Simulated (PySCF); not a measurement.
Gas-phase reaction: 2 SiHCl₃ + i-Si₄H₁₀ = 3 SiH₃Cl + 3 SiHCl

Method: PySCF energies plus ideal-gas RRHO corrections (1 bar). † marks an energy on the PBE0/def2-TZVP geometry and frequencies; other levels use their own. 6-31G* has spherical d functions here. All species are closed-shell singlets. B3LYP is the form with VWN-RPA correlation. SiHCl: computed as isolated molecules; such fragments, hydroxides, amides, oligomers or adducts are transient or little studied in the gas. The harmonic model lacks anharmonicity and excited electronic states, which grow with temperature; levels with a mode under 35 cm⁻¹ are left out. Internal rotation in i-Si₄H₁₀ is treated as a harmonic vibration of one conformer, which makes the entropy rough.

ΔH° and ΔS° at 298 K: B3LYP/def2-TZVP† 526 kJ, 469 J/K; BLYP/def2-TZVP† 482 kJ, 469 J/K; HF/6-31G* 497 kJ, 477 J/K; M06-2X/def2-TZVP† 571 kJ, 469 J/K.

Problem. With the heat capacities included, give log10 K (1 bar) at 800, 1400, 1600, 2000, 2500 K from B3LYP/def2-TZVP†, BLYP/def2-TZVP†, HF/6-31G*, M06-2X/def2-TZVP†.

Solution. 
| T (K) | B3LYP/def2-TZVP† | BLYP/def2-TZVP† | HF/6-31G* | M06-2X/def2-TZVP† |
|---|---|---|---|---|
| 800 | -10.6 | -7.7 | -8.2 | -13.6 |
| 1400 | 3.2 | 4.8 | 4.8 | 1.5 |
| 1600 | 5.4 | 6.8 | 6.9 | 3.9 |
| 2000 | 8.4 | 9.5 | 9.6 | 7.2 |
| 2500 | 10.6 | 11.6 | 11.8 | 9.7 |
